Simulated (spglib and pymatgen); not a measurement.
## La$_{3}$Bi$_{4}$Au$_{3}$: one structure

```
CELL_PARAMETERS angstrom
     -5.19625     5.19625     5.19625
      5.19625    -5.19625     5.19625
      5.19625     5.19625    -5.19625
ATOMIC_POSITIONS crystal
  La 0.87500 0.25000 0.12500
  La 0.75000 0.37500 0.62500
  La 0.62500 0.75000 0.37500
  La 0.25000 0.12500 0.87500
  La 0.12500 0.87500 0.25000
  La 0.37500 0.62500 0.75000
  Bi 0.67366 0.50000 0.00000
  Bi 0.50000 0.00000 0.17366
  Bi 0.00000 0.67366 0.50000
  Bi 0.32634 0.32634 0.32634
  Bi 0.82634 0.82634 0.82634
  Bi 0.00000 0.17366 0.50000
  Bi 0.50000 0.00000 0.67366
  Bi 0.17366 0.50000 0.00000
  Au 0.37500 0.25000 0.62500
  Au 0.75000 0.87500 0.12500
  Au 0.12500 0.75000 0.87500
  Au 0.25000 0.62500 0.37500
  Au 0.62500 0.37500 0.25000
  Au 0.87500 0.12500 0.75000
```

Give the reciprocal lattice vectors (with 2π) and the volume of the Brillouin zone.

rows in 1/Å:
```
0.0000  0.6046  0.6046
0.6046  0.0000  0.6046
0.6046  0.6046  0.0000
```

Zone volume 0.4420 Å⁻³.

How many irreducible k-points remain of a Γ-centred 4×4×4 mesh, with time reversal?

8 of 64.

The structure is the DFT-relaxed one (GGA, GGA+U or r2SCAN) of Materials Project entry mp-1105333. By spglib and pymatgen, symprec 0.01 Å.
